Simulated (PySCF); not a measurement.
Gas-phase reaction: 3 C₂H₅F + F = 4 CH₃F + C₂H₃ (vinyl)

Computed with PySCF and rigid-rotor harmonic-oscillator thermochemistry at 1 bar. † marks an energy on the PBE0/def2-TZVP geometry and frequencies; other levels use their own. Open shells (unrestricted): F (multiplicity 2, electronic degeneracy 6), C₂H₃ (vinyl) (multiplicity 2); the rest are closed-shell singlets. Spin-orbit splitting is ignored; it lowers the true energy and changes the entropy of F. B3LYP is the form with VWN-RPA correlation. The harmonic model lacks anharmonicity and excited electronic states, which grow with temperature; levels with a mode under 35 cm⁻¹ are left out. Internal rotation in C₂H₅F is treated as a harmonic vibration of one conformer, which makes the entropy rough.

```csv
level,"ΔE electronic, kJ","ΔH°(298 K), kJ","ΔS°(298 K), J/K","ΔG°(2500 K), kJ"
B3LYP/def2-TZVP†,88,68,173,-308
BLYP/def2-TZVP†,54,34,173,-342
M06-2X/def2-TZVP†,114,95,173,-282
PBE/def2-SVP,119,98,173,-279
PBE/def2-TZVP†,93,74,173,-302
PBE0/def2-QZVP†,124,104,173,-272
PBE0/def2-SVP†,156,137,173,-240
r2SCAN/def2-TZVP†,111,91,173,-285
ωB97X-V/def2-TZVP†,132,112,173,-264
```
ΔH° is lowest at BLYP/def2-TZVP† and highest at PBE0/def2-SVP†. No reference value is set beside these.
